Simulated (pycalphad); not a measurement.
# Effect of Sn content in Zn-Sn

Computed with pycalphad from the COST 507 light-alloy database (1999), at 1 atm. These are 1990s assessments: newer ones move some temperatures and phases. Phase fractions are per mole of atoms.

**Question.** One of these alloys has its liquidus at 199 °C, its solidus at 199 °C, and holds bct (Sn) 0.87, hcp (Zn) 0.13 at 52 °C. Which?
A. Zn-43.25Sn (at.%)
B. Zn-86.5Sn (at.%)
C. Zn-64.87Sn (at.%)

**Answer.** B, Zn-86.5Sn (at.%). The others: Zn-43.25Sn (at.%), liquidus 348, solidus 199; Zn-64.87Sn (at.%), liquidus 294, solidus 199
